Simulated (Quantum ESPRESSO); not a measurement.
## Electric field gradients in Rb₃YI₆

```xyz
10
Lattice="0.0000 6.5010 6.5010 6.5010 0.0000 6.5010 6.5010 6.5010 0.0000" Properties=species:S:1:pos:R:3 pbc="T T T"
Rb     9.7515     9.7515     9.7515
Rb     3.2505     3.2505     3.2505
Rb     6.5010     6.5010     6.5010
Y      0.0000     0.0000     0.0000
I      3.0239     6.5010     6.5010
I      9.9781     6.5010     6.5010
I      6.5010     3.0239     6.5010
I      6.5010     9.9781     6.5010
I      6.5010     6.5010     3.0239
I      6.5010     6.5010     9.9781
```
The geometry is a computed Materials Project entry, not a measured one. It is Rb3YI6 in Fm-3m; whether this form has been observed was not checked. Stability against distortions was not tested. The run has no spin polarisation.

Principal values are ordered |Vxx| ≤ |Vyy| ≤ |Vzz|, η = (Vxx − Vyy)/Vzz, and C_Q = eQVzz/h is given by its size. Cores are frozen. I had no test against all-electron runs. Spin–orbit coupling is left out, a limit on I.

Quadrupole moments taken as inputs (sizes, barn, from the tables of PySCF and pymatgen): ⁸⁵Rb 0.276, ¹²⁷I 0.696.

**Question.** What do the calculations give at each independent site (field gradients by a PBE PAW density (pw.x of a modified build of Quantum ESPRESSO, JTH datasets) with the all-electron reconstruction of Petrilli and co-workers, 20 Ha, k-mesh 3×3×3 through Γ)?

**Answer.** 
```tsv
site	site symmetry	Vzz (10²¹ V/m²)	η_Q	∣C_Q∣ (MHz)
Rb1 (atoms 1, 2)	-43m	0	–	0 (⁸⁵Rb)
Rb2 (atom 3)	m-3m	0	–	0 (⁸⁵Rb)
Y (atom 4)	m-3m	0	–	–
I (atoms 5, 6, 7, 8, 9, 10)	4mm	13.53	0.00	228 (¹²⁷I)
```
